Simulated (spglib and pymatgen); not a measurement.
Data:

```
Nd2Mo2O7
1.0
   -3.76053     3.76053     5.30980
    3.76053    -3.76053     5.30980
    3.76053     3.76053    -5.30980
Nd Mo O
4 4 14
Direct
  0.37500   0.62500   0.75000
  0.37500   0.12500   0.75000
  0.87500   0.62500   0.25000
  0.37500   0.62500   0.25000
  0.87500   0.62500   0.75000
  0.37500   0.12500   0.25000
  0.87500   0.12500   0.25000
  0.87500   0.12500   0.75000
  0.78536   0.20299   0.99985
  0.95299   0.45314   0.91763
  0.20314   0.78551   0.00015
  0.53551   0.03536   0.08237
  0.96464   0.04701   0.50015
  0.79701   0.79686   0.58237
  0.54686   0.46449   0.49985
  0.21449   0.21464   0.41763
  0.20812   0.20812   0.00000
  0.95812   0.45812   0.50000
  0.54188   0.04188   0.50000
  0.79188   0.79188   0.00000
  0.25000   0.75000   0.50000
  0.50000   0.50000   0.00000
```

### Question
Reduce this cell to its standard setting and name the space group.

### Answer
Tetragonal, point group 4/m, Pearson symbol tI44; the primitive cell holds 22 atoms. Sites, in one of the equivalent choices of origin:

Space group I4₁/a, origin choice 1 (No. 88); a = b = 7.521 Å, c = 10.620 Å, α = β = γ = 90.00°

```
atom  site  symmetry       x       y       z
----  ----  --------  ------  ------  ------
Nd      8d        -1  0.2500  0.0000  0.3750
Mo      8c        -1  0.0000  0.2500  0.1250
O      16f         1  0.2089  0.2087  0.0057
O       8e       2..  0.0000  0.0000  0.2081
O       4b      -4..  0.0000  0.0000  0.5000
```

Coordinates from mp-690122 of the Materials Project (computed, not measured). By spglib and pymatgen, symprec 0.01 Å.
